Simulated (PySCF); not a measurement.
Gas-phase reaction: C2F5 ⇌ F + 2 CF2

Computed with PySCF and rigid-rotor harmonic-oscillator thermochemistry at 1 bar. † marks an energy on the PBE0/def2-TZVP geometry and frequencies; other levels use their own. MP2 and CCSD(T) freeze the core. 6-31G* has spherical d functions here. Open shells (unrestricted): C2F5 (multiplicity 2), F (multiplicity 2); the rest are closed-shell singlets. Spin-orbit splitting is ignored; it lowers the true energy and changes the entropy of F. B3LYP is the form with VWN-RPA correlation. C2F5: computed as isolated molecules; such fragments, hydroxides, amides, oligomers or adducts are transient or little studied in the gas. MP2 isn't extrapolated to the basis-set limit. CCSD(T) isn't extrapolated to the basis-set limit.

| level | ΔH°(298 K), kJ |
|---|---|
| B3LYP/6-31G* | 623 |
| BLYP/def2-TZVP† | … |
| CCSD(T)/def2-SVP† | 581 |
| HF/6-31G* | 491 |
| MP2/def2-TZVPP† | 625 |
| PBE0/def2-QZVP† | 627 |
| PBE0/def2-SVP† | 672 |
| PBE0/def2-TZVP | … |
| r2SCAN/def2-TZVP† | 640 |
| LDA/def2-TZVP† | … |
| ωB97M-V/def2-TZVP† | … |

### Question
Some entries are withheld; supply them.

### Answer

- BLYP/def2-TZVP†, ΔH°(298 K), kJ: 561
- PBE0/def2-TZVP, ΔH°(298 K), kJ: 628
- LDA/def2-TZVP†, ΔH°(298 K), kJ: 775
- ωB97M-V/def2-TZVP†, ΔH°(298 K), kJ: 583
